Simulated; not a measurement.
# Stack of 1T-PdSeTe under Al2STe, unshifted in a perpendicular field

Wanted: the out-of-plane response of the stack of 1T-PdSeTe under Al2STe, unshifted. A positive field points along +c.

Calculated with an electronic-structure code; plane-wave DFT, PBE-D4, built-in PAW.

**1. The starting structure**

The cell holds 7 atoms: 2 Te, 1 Pd, 1 Se, 2 Al and 1 S. Cell: a = 3.855 Å, b = 3.855 Å, c = 51.182 Å, α = 90.0°, β = 90.0°, γ = 120.0°. Regions: layer 1: 1T-PdSeTe, 3 atoms (1 Te, 1 Pd and 1 Se); layer 2: Al2STe, 4 atoms (1 Te, 2 Al and 1 S). Vacuum lies along c.

**2. Relaxing the slab**

The starting cell is a guess, so the in-plane lattice and the atoms are relaxed first, with the slab cut off from its images along the normal.

Input file input.yaml:

```yaml
crystal:
  lattice:
    - [3.8549, 0.0, 0.0]
    - [-1.92745, 3.338441329, 0.0]
    - [0.0, 0.0, 51.1818050497]
  atoms:
    - { symbol: Te, position: [0.6666666667, 0.3333333333, 0.4015098721] }
    - { symbol: Pd, position: [0.0, 0.0, 0.4292077518] }
    - { symbol: Se, position: [0.3333333333, 0.6666666667, 0.4495847636] }
    - { symbol: Te, position: [0.3333333333, 0.6666666667, 0.5121069821] }
    - { symbol: Al, position: [0.0, 0.0, 0.5395668498] }
    - { symbol: Al, position: [0.0, 0.0, 0.5868492776] }
    - { symbol: S, position: [0.3333333333, 0.6666666667, 0.5984901279] }
  periodic: [true, true, false]
kpoints:
  mp_grid: { grid: [12, 12, 1] }
hamiltonian:
  xc: pbe
  dispersion: d4
scf:
  occupations: { method: fermi_dirac, width: 0.05 }
  convergence: { dr2_threshold: 1.0e-09 }
relax:
  f_tol: 0.004
  max_steps: 90
  cell: {}
output:
  write_potential: true
  write_density: true
  volumetric_format: npy
```

Started as:

```sh
$ dft run input.yaml --threads 4 --pin off --max-ram 6144MiB --backend cpu --events-out ev --progress --plain --runs-dir out
```

Numbers of over 12 decimals in the logs are rounded to 6 here.

The program printed:

```text
Warning: relax.cell: scf.convergence.dr2_threshold = 1e-9 eV is looser than the 1.73577147287e-10 eV advised for a relaxation that steers and ends on the stress (1e-10 eV for each atom of the cell: 7, times the square of relax.cell.stress_2d_tol = 0.05 N/m over 20.1 Å (the atoms' height at the walk's start and 5 Å past either face), 2.490e-2 GPa, over a crystal's default 0.05). What an SCF threshold leaves in a stress goes as its square root, and in the free energy as the threshold itself, and one threshold admits the most on a small cell: [figures from the program's tests cut] Set scf.convergence.dr2_threshold to 1.73577147287e-10 eV or tighter. [rest of the remark cut]
Engine: dft, x86_64-unknown-linux-gnu
Pseudopotentials: kind: paw
Pseudopotential: Te, paw, valence charge 16, recommended cutoff 420 eV (normal), Te.paw
Pseudopotential: Pd, paw, valence charge 18, recommended cutoff 420 eV (normal), Pd.paw
Pseudopotential: Se, paw, valence charge 16, recommended cutoff 420 eV (normal), Se.paw
Pseudopotential: Al, paw, valence charge 3, recommended cutoff 420 eV (normal), Al.paw
Pseudopotential: S, paw, valence charge 6, recommended cutoff 420 eV (normal), S.paw
Functional definition: PBE
  parameter kappa = 0.804
  parameter beta = 0.066725
  exchange = pbe_x(kappa = kappa, mu = beta*pi^2/3)
  correlation = pbe_c(beta = beta)
Crystal: 7 atoms, lattice volume = 658.677 Å³
Basis set: ecut = 420 eV, 12963 PW (Γ), exchange–correlation on 54×54×720 points (8 copies of the dense FFT grid, shifted against one another)
Bands: 47, of which v1, the nominal top of the filled ones, is band 39 counted from 1 (38 counted from 0)
Symmetry: 6 space group operations
Space group: P3m1 (ITA 156), of the structure as read, at distance tolerance 8.7e-5 Å
k-points: 19 of 144 (time reversal used)
Non-local potential: Te, projectors of the file, l = 0: 2, l = 1: 2, l = 2: 2, l = 3: 2
Non-local potential: Pd, projectors of the file, l = 0: 2, l = 1: 2, l = 2: 2, l = 3: 1
Non-local potential: Se, projectors of the file, l = 0: 2, l = 1: 2, l = 2: 3, l = 3: 1
Non-local potential: Al, projectors of the file, l = 0: 2, l = 1: 2, l = 2: 1
Non-local potential: S, projectors of the file, l = 0: 2, l = 1: 2, l = 2: 2
PAW form: soft (Blöchl's): semilocal exchange-correlation on the pseudo side does not see the compensation charge
PAW one-centre angular grid: Te, 590 points (default); XC on 64 Gauss nodes
PAW one-centre angular grid: Pd, 590 points (default); XC on 64 Gauss nodes
PAW one-centre angular grid: Se, 590 points (default); XC on 64 Gauss nodes
PAW one-centre angular grid: Al, 110 points (default); XC on 64 Gauss nodes
PAW one-centre angular grid: S, 110 points (default); XC on 64 Gauss nodes
Initial density: superposition of atomic densities (neutral atoms: chi_scale 0, normalization atom), corrected by the library's trained network
Initial wavefunctions: pseudopotential atomic-orbital guess
Functional: x = pbe(κ = 0.804, μ = 0.219515), c = pbe(β = 0.066725)
SCF iter   1: F=—  HF=-28383.336275 eV  |F-HF|=—  |Δ(HF+E_count)|=         —  Δρ=1.69e-3  dr2=4.48e-1  ethr=1.77e-3  ⟨swp⟩=18.1  Hψ=6167  notcnv=0  defer=11
preconditioner: auto → LDOS  [insulator: Δε(μ)=0.129 eV  Ē_g=8.351 eV  σ=0.050 eV  W_gap=0.55  n_scr=60 (ndim 8)  ℏωp=9.2 eV  f_vac=0.725  D(μ)=1.37/eV (n_scr^D=8)  ε∞_Penn≈2.2  β→1.0]
SCF iter   2: F=—  HF=-28383.348880 eV  |F-HF|=—  |Δ(HF+E_count)|=   1.26e-2  Δρ=1.82e-3  dr2=7.08e-1  ethr=5.75e-4  ⟨swp⟩=5.1  Hψ=1702  notcnv=0  defer=26
SCF iter   3: F=—  HF=-28383.312187 eV  |F-HF|=—  |Δ(HF+E_count)|=   3.67e-2  Δρ=6.15e-4  dr2=1.66e-2  ethr=5.75e-4  ⟨swp⟩=3.9  Hψ=1266  notcnv=0  defer=22
SCF iter   4: F=—  HF=-28383.313436 eV  |F-HF|=—  |Δ(HF+E_count)|=   1.25e-3  Δρ=5.70e-4  dr2=1.91e-2  ethr=2.12e-5  ⟨swp⟩=3.5  Hψ=1970  notcnv=0  defer=22
SCF iter   5: F=—  HF=-28383.311443 eV  |F-HF|=—  |Δ(HF+E_count)|=   1.99e-3  Δρ=1.01e-4  dr2=7.17e-4  ethr=2.12e-5  ⟨swp⟩=2.3  Hψ=1182  notcnv=0  defer=22
SCF iter   6: F=—  HF=-28383.311538 eV  |F-HF|=—  |Δ(HF+E_count)|=   9.50e-5  Δρ=9.27e-5  dr2=1.82e-4  ethr=9.19e-7  ⟨swp⟩=2.8  Hψ=1544  notcnv=0  defer=22
SCF iter   7: F=—  HF=-28383.311511 eV  |F-HF|=—  |Δ(HF+E_count)|=   2.75e-5  Δρ=3.59e-5  dr2=3.00e-5  ethr=2.34e-7  ⟨swp⟩=2.8  Hψ=1363  notcnv=0  defer=22
SCF iter   8: F=—  HF=-28383.311394 eV  |F-HF|=—  |Δ(HF+E_count)|=   1.17e-4  Δρ=2.68e-5  dr2=1.03e-5  ethr=3.84e-8  ⟨swp⟩=3.0  Hψ=1594  notcnv=0  defer=22
SCF iter   9: F=—  HF=-28383.311400 eV  |F-HF|=—  |Δ(HF+E_count)|=   6.04e-6  Δρ=3.56e-6  dr2=3.88e-7  ethr=1.33e-8  ⟨swp⟩=2.5  Hψ=1403  notcnv=0  defer=22
SCF iter  10: F=—  HF=-28383.311423 eV  |F-HF|=—  |Δ(HF+E_count)|=   2.29e-5  Δρ=1.61e-6  dr2=9.11e-8  ethr=4.97e-10  ⟨swp⟩=3.1  Hψ=1705  notcnv=0  defer=22
SCF iter  11: F=—  HF=-28383.311423 eV  |F-HF|=—  |Δ(HF+E_count)|=   1.53e-8  Δρ=4.63e-7  dr2=2.01e-9  ethr=1.17e-10  ⟨swp⟩=2.7  Hψ=1326  notcnv=0  defer=22
SCF iter  12: F=-28383.311423 eV  HF=-28383.311423 eV  |F-HF|=9.42e-10  |Δ(HF+E_count)|=   1.12e-8  Δρ=1.70e-7  dr2=4.77e-10  ethr=1.28e-12  ⟨swp⟩=11.9  Hψ=6503  notcnv=0
SCF 1 converged in 12 iterations: F = -28383.311423 eV  dr2 = 4.77e-10
  greatest PAW one-centre occupation: 1.000 electrons in one spin orbital (limit 2), on the Se atom at site 2 (counted from 0), in its partial waves of l = 2
relax step   1: F+E_penalty+E_count = -28383.31142286 eV  Δ(F+E_penalty+E_count) = +0.000e0 eV  max|allowed force component| = 1.469e0 eV/Å  Δτ_max = 0.0000 Å  P = +5.588 N/m  Ω = 658.677 Å³  fix = [c, alpha, beta]  reactions: c +0.000 N/m  (12 SCF iters, accepted)
Crystal: 7 atoms, lattice volume = 662.482 Å³
Basis set: ecut = 420 eV, 13071 PW (Γ), exchange–correlation on 54×54×720 points (8 copies of the dense FFT grid, shifted against one another)
Initial density: handed on by an earlier stage of this run
Initial wavefunctions: those handed on with the density
iter 1 solved again at ethr=4.29e-4 eV; its pass at ethr=3.10e-3 eV (dr2=3.35e-1 eV) is discarded
SCF iter   1: F=—  HF=-28383.756384 eV  |F-HF|=—  |Δ(HF+E_count)|=         —  Δρ=6.52e-3  dr2=3.31e-1  ethr=4.29e-4  ⟨swp⟩=3.4  Hψ=5464  notcnv=0
preconditioner: auto → LDOS  [insulator: Δε(μ)=0.142 eV  Ē_g=8.057 eV  σ=0.050 eV  W_gap=0.61  n_scr=60 (ndim 8)  ℏωp=9.1 eV  f_vac=0.719  D(μ)=1.08/eV (n_scr^D=8)  ε∞_Penn≈2.3  β→1.0]
SCF iter   2: F=—  HF=-28383.792155 eV  |F-HF|=—  |Δ(HF+E_count)|=   3.58e-2  Δρ=3.72e-3  dr2=3.56e-1  ethr=4.24e-4  ⟨swp⟩=6.0  Hψ=2627  notcnv=0  defer=13
[...]
relax step   4: F+E_penalty+E_count = -28383.90516595 eV  Δ(F+E_penalty+E_count) = -5.451e-2 eV  max|allowed force component| = 1.310e-1 eV/Å  Δτ_max = 0.1932 Å  P = -1.020 N/m  Ω = 654.409 Å³  energy of the carried Pulay correction = +2.132e-4 eV  fix = [c, alpha, beta]  reactions: c -0.000 N/m  (12 SCF iters, accepted)
[...]
relax step   5: F+E_penalty+E_count = -28383.91381283 eV  Δ(F+E_penalty+E_count) = -8.647e-3 eV  max|allowed force component| = 1.694e-2 eV/Å  Δτ_max = 0.0662 Å  P = -0.278 N/m  Ω = 648.657 Å³  energy of the carried Pulay correction = +5.028e-4 eV  fix = [c, alpha, beta]  reactions: c -0.000 N/m  (11 SCF iters, accepted)
[...]
relax step   6: F+E_penalty+E_count = -28383.91447416 eV  Δ(F+E_penalty+E_count) = -6.613e-4 eV  max|allowed force component| = 3.958e-2 eV/Å  Δτ_max = 0.0202 Å  P = -0.021 N/m  Ω = 645.821 Å³  energy of the carried Pulay correction = +6.465e-4 eV  fix = [c, alpha, beta]  reactions: c -0.000 N/m  (10 SCF iters, accepted)
[...]
relax step   7: F+E_penalty+E_count = -28383.91454092 eV  Δ(F+E_penalty+E_count) = -6.677e-5 eV  max|allowed force component| = 6.975e-3 eV/Å  Δτ_max = 0.0038 Å  P = +0.010 N/m  Ω = 645.950 Å³  energy of the carried Pulay correction = +6.400e-4 eV  fix = [c, alpha, beta]  reactions: c +0.000 N/m  (8 SCF iters, accepted)
[...]
relax step   8: F+E_penalty+E_count = -28383.91454301 eV  Δ(F+E_penalty+E_count) = -2.085e-6 eV  max|allowed force component| = 5.687e-3 eV/Å  Δτ_max = 0.0016 Å  P = -0.006 N/m  Ω = 645.944 Å³  energy of the carried Pulay correction = +6.403e-4 eV  fix = [c, alpha, beta]  reactions: c -0.000 N/m  (7 SCF iters, accepted)
[...]
relax step   9: F+E_penalty+E_count = -28383.91454526 eV  Δ(F+E_penalty+E_count) = -2.248e-6 eV  max|allowed force component| = 1.415e-4 eV/Å  Δτ_max = 0.0005 Å  P = -0.000 N/m  Ω = 645.936 Å³  energy of the carried Pulay correction = +6.407e-4 eV  fix = [c, alpha, beta]  reactions: c -0.000 N/m  (5 SCF iters, accepted)
Initial wavefunctions: pseudopotential atomic-orbital guess (no wavefunctions were taken with the density)
iter 1 solved again at ethr=1.02e-6 eV; its pass at ethr=3.10e-3 eV (dr2=7.95e-4 eV) is discarded
SCF iter   1: F=—  HF=-28383.913870 eV  |F-HF|=—  |Δ(HF+E_count)|=         —  Δρ=1.15e-5  dr2=1.76e-7  ethr=1.02e-6  ⟨swp⟩=5.0  Hψ=9344  notcnv=0
eigensolver tolerance schedule: the retry pair's looser diagonalisation over-reported the residual by 4524.87 of it (diagonalisation noise at an unbounded share of the residual, at the tolerance the schedule requests for it); recorded, not acted on — ethr = c·dr2/N_el stays at c = 1.0e-1
SCF iter   2: F=—  HF=-28383.913945 eV  |F-HF|=—  |Δ(HF+E_count)|=   7.57e-5  Δρ=4.73e-6  dr2=3.69e-7  ethr=2.25e-10  ⟨swp⟩=5.3  Hψ=3081  notcnv=0
SCF iter   3: F=—  HF=-28383.913945 eV  |F-HF|=—  |Δ(HF+E_count)|=   5.68e-8  Δρ=2.35e-6  dr2=2.25e-7  ethr=2.25e-10  ⟨swp⟩=2.9  Hψ=1794  notcnv=0
SCF iter   4: F=—  HF=-28383.913945 eV  |F-HF|=—  |Δ(HF+E_count)|=   2.39e-8  Δρ=8.14e-7  dr2=5.88e-9  ethr=2.25e-10  ⟨swp⟩=2.9  Hψ=1283  notcnv=0
SCF iter   5: F=—  HF=-28383.913945 eV  |F-HF|=—  |Δ(HF+E_count)|=   1.23e-9  Δρ=2.26e-7  dr2=1.08e-9  ethr=7.54e-12  ⟨swp⟩=3.2  Hψ=2006  notcnv=0
SCF iter   6: F=-28383.913945 eV  HF=-28383.913945 eV  |F-HF|=1.46e-10  |Δ(HF+E_count)|=  8.37e-11  Δρ=8.75e-8  dr2=3.21e-10  ethr=1.28e-12  ⟨swp⟩=16.4  Hψ=6707  notcnv=0
SCF 10 converged in 6 iterations: F = -28383.913945 eV  dr2 = 3.21e-10
relax step  10: F+E_penalty+E_count = -28383.91394519 eV  Δ(F+E_penalty+E_count) = +6.001e-4 eV  max|allowed force component| = 1.498e-4 eV/Å  Δτ_max = 0.0000 Å  P = -0.004 N/m  Ω = 645.936 Å³  fix = [c, alpha, beta]  reactions: c -0.000 N/m  stress off target by 3.82e-3 N/m on what of the cell is left free  SCF on the basis re-selected at this cell (its energy is not comparable with the rows above)  (6 SCF iters)
basis re-selected at this cell: Δ(F+E_penalty+E_count) = +6.001e-4 eV, ΔP = -0.004 N/m vs the last step (what re-selecting the basis moved, of the pressure what is left beyond the Pulay correction that the steps carried, after the strain that the cell walked since its last selection, with what the two solves' SCF thresholds leave and, on support functions, any second-order correction that the steps lacked; it is no m [...]
WARN: The output density's exchange-correlation potential varies sharply where the density is thin. Do not read a vacuum level from v_tot or v_xc, or from such a field of the output density. On a cell that repeats whose density bears no net charge and no dipole along the vacuum's axis use v_es (v_loc + v_h of the components); under efield.dipole_correction with no amplitude use v_es + v_field, which holds any externa [...]
SCF converged after 6 iterations
Free energy (F): -28383.913945 eV
Harris-Foulkes:  -28383.913945 eV  (|F-HF|=1.46e-10)
Internal energy: -28383.911932 eV  (E = F + TS)
E sigma→0 (E₀):  -28383.912939 eV
Entropy (-TS):   -0.002013 eV (-0.288 meV/atom)
Fermi energy:    -4.628490 eV
--- Per-component energies (eV) ---
  E_band       = -2263.908543
  E_kinetic    = 1143.409270
  E_local      = -395105.196870  (includes V_loc(G=0)·N_el)
  E_nonlocal   = -949.797872
  E_hartree    = 197096.473915
  E_xc         = -696.916079
  E_vxc        = -661.853818  (∫ρ·V_xc dr)
  E_paw        = -16521.545564  (= ΣΔE_a)
  E_vpaw       = -883.410366  (= ΣTr[D̂ρ^β])
  E_aug_tail   = -0.000759  (compensation charges beyond the density's cutoff)
  E_ewald      = 186651.842403
  E_disp       = -2.180376  (pairwise vdW)
  E_smearing   = -0.002013  (= −TS)
  E_closure    = -0.000000  (closes the sum)
  Σ components = -28383.913945   (vs F -28383.913945, Δ=0.00e0)
--- Forces (eV/Å), atoms counted from 1 ---
  atom   1  Te     0.00000000     0.00000000    -0.00005415
  atom   2  Pd    -0.00000000    -0.00000000    -0.00003806
  atom   3  Se    -0.00000000     0.00000000     0.00007960
  atom   4  Te    -0.00000000    -0.00000000     0.00001258
  atom   5  Al     0.00000000    -0.00000000     0.00006972
  atom   6  Al     0.00000000    -0.00000000     0.00007791
  atom   7  S      0.00000000     0.00000000    -0.00015015
  max |Σ_I F_I| component: 2.57e-6 eV/Å
--- 2D stress c σ (N/m, compression-positive) ---
       -0.003821      -0.000000       0.000000
       -0.000000      -0.003821       0.000000
        0.000000       0.000000      -0.000000
  P = ½ c Tr σ = -0.0038 N/m
--- Band table (eV; the first three rows and the last of 19) ---
  k-point 0: bands = [... 35 lower, -4.8876, -4.8876, -4.7575, -4.7575, -3.2283, -2.7846, -2.7846, -1.0483, ... 4 higher]
  k-point 1: bands = [... 35 lower, -5.2320, -5.0121, -4.9732, -4.8505, -3.2627, -2.9142, -2.8791, -1.3034, ... 4 higher]
  k-point 2: bands = [... 35 lower, -5.6832, -5.3540, -5.0943, -4.9349, -4.1074, -3.0494, -2.5024, -1.7552, ... 4 higher]
  k-point 18: bands = [... 35 lower, -7.0101, -6.7013, -6.6213, -6.3252, -4.4093, -3.8352, -3.5026, -1.7054, ... 4 higher]
  the weakly bound empty levels are not read free of the cell's end (no_gap_told)
--- Relaxed structure (9 steps of the walk, 9 accepted, 1 SCFs on fresh bases) ---
  F+E_penalty+E_count = -28383.91394519 eV   max|allowed force component| = 1.498e-4 eV/Å   (the final SCF, on the basis selected at the relaxed cell)
  cell:  # Å, volume = 645.9363 Å³
    - [3.817436, 0.0, 0]
    - [-1.908718, 3.305996, 0]
    - [0, 0, 51.1818050497]
  atoms:
    - { symbol: Te, position: [0.666667, 0.333333, 0.391025] }
    - { symbol: Pd, position: [5.286776309277494e-18, -1.3216940769962565e-17, 0.419382] }
    - { symbol: Se, position: [0.333333, 0.666667, 0.444676] }
    - { symbol: Te, position: [0.333333, 0.666667, 0.515315] }
    - { symbol: Al, position: [5.286776309277494e-18, -1.3216940769962565e-17, 0.542879] }
    - { symbol: Al, position: [5.286776309277494e-18, -1.3216940769962565e-17, 0.592857] }
    - { symbol: S, position: [0.333333, 0.666667, 0.611181] }
```

It took 86 s on 4 threads of Intel Xeon 6975P-C (Granite Rapids), shared host; peak memory 1.4 GiB; 5.6 min of CPU time.

Step by step:

```
step  energy less that of the first step (eV)  largest force component (eV/Å)  volume (Å³)
   1                                   0.0000                          1.4693       658.68
   2                                  -0.3932                          0.7168       662.48
   3                                  -0.5392                          0.1870       662.24
   4                                  -0.5937                          0.1310       654.41
   5                                  -0.6024                          0.0169       648.66
   6                                  -0.6031                          0.0396       645.82
   7                                  -0.6031                          0.0070       645.95
   8                                  -0.6031                          0.0057       645.94
   9                                  -0.6031                          0.0001       645.94
 10*                                  -0.6025                          0.0001       645.94
```

Relaxation steps marked * repeat the geometry before them on a plane-wave basis chosen anew for their cell, so energy and pressure can jump there.

The run keeps the 6 symmetry operations that it works with, so distortions that break them were not tested.

```
cell as run  before  after  change
      a (Å)   3.855  3.817  -1.0 %
      b (Å)   3.855  3.817  -1.0 %
```

The atoms that moved most (Å, along periodic axes as changes of fractional coordinates times the final cell, across vacuum about the mean position):

```
atom     dx     dy      dz  length
  S7  0.000  0.000   0.650   0.650
 Te1  0.000  0.000  -0.537   0.537
 Pd2  0.000  0.000  -0.503   0.503
 Al6  0.000  0.000   0.307   0.307
 Se3  0.000  0.000  -0.251   0.251
 Al5  0.000  0.000   0.170   0.170
 Te4  0.000  0.000   0.164   0.164
```

Final coordinates:

```cif
data_structure
_symmetry_space_group_name_H-M 'P 1'
_symmetry_Int_Tables_number 1
_cell_length_a 3.8174
_cell_length_b 3.8174
_cell_length_c 51.1818
_cell_angle_alpha 90.000
_cell_angle_beta 90.000
_cell_angle_gamma 120.000
_cell_volume 645.94
loop_
_atom_site_label
_atom_site_type_symbol
_atom_site_fract_x
_atom_site_fract_y
_atom_site_fract_z
_atom_site_occupancy
Te1 Te 0.66667 0.33333 0.39103 1
Pd2 Pd 0.00000 0.00000 0.41938 1
Se3 Se 0.33333 0.66667 0.44468 1
Te4 Te 0.33333 0.66667 0.51532 1
Al5 Al 0.00000 0.00000 0.54288 1
Al6 Al 0.00000 0.00000 0.59286 1
S7 S 0.33333 0.66667 0.61118 1
```

This step gave:

```yaml
energy_at_zero_smearing: -28383.9129 eV
```

The lattice constant a goes from 3.855 to 3.817 Å.

[end of part 1 of 3]

[Logs are printed without paths, hosts, clocks, repeated set-up lines and the standing remarks that a program may print on its own settings, such as how far it seeks lower states.]

[Hosts, paths, dates, database ids (printed as entryN), source tags and the programs' standing remarks are cut or masked in the printed files.]

[Maps of the electrostatic potential energy from the program leave out the sawtooth potential of an applied field or a dipole correction, so their vacuum need not be flat; planar profiles and work functions include it.]
